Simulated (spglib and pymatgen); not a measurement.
Total pair distribution g(r) of the ideal crystal, all pairs weighted alike, broadened by a Gaussian of σ = 0.08 Å:

```
r (Å)  g(r)
-----  ----
2.2    0.00
2.3    0.01
2.4    0.24
2.5    1.07
2.6    1.97
2.7    2.88
2.8    1.53
2.9    0.44
3.0    2.57
3.1    5.96
3.2    3.52
3.3    1.00
3.4    0.15
3.5    0.01
3.6    0.00
3.7    0.00
3.8    0.00
3.9    0.00
4.0    0.00
4.1    0.00
4.2    0.01
4.3    0.10
4.4    0.39
4.5    1.66
4.6    2.36
4.7    1.33
4.8    1.69
4.9    2.56
5.0    1.24
5.1    0.27
5.2    1.21
5.3    2.57
5.4    1.39
5.5    0.30
5.6    0.06
5.7    0.23
5.8    0.86
5.9    1.69
6.0    1.41
```

Question: To which candidate does the pair distribution belong?
A) YbS, Fm-3m (No. 225), a = b = c = 5.6638 Å, α = β = γ = 90.00°
B) YbO, Fm-3m (No. 225), a = b = c = 4.7491 Å, α = β = γ = 90.00°
C) YbOs2, P6₃/mmc (No. 194), a = b = 5.2903 Å, c = 8.7386 Å, α = β = 90.00°, γ = 120.00°
D) Si2Os, Cmce (No. 64), a = 10.1786 Å, b = 8.1089 Å, c = 8.2229 Å, α = β = γ = 90.00°

Answer: C, YbOs2, P6₃/mmc (No. 194), a = b = 5.2903 Å, c = 8.7386 Å, α = β = 90.00°, γ = 120.00°

Other candidates: YbO, DFT-relaxed, Materials Project mp-1216; YbS, DFT-relaxed, Materials Project mp-1820; Si2Os, DFT-relaxed, Materials Project mp-17123.

Coordinates from mp-1095482 of the Materials Project (computed, not measured). Worked out with spglib and pymatgen to 0.01 Å.
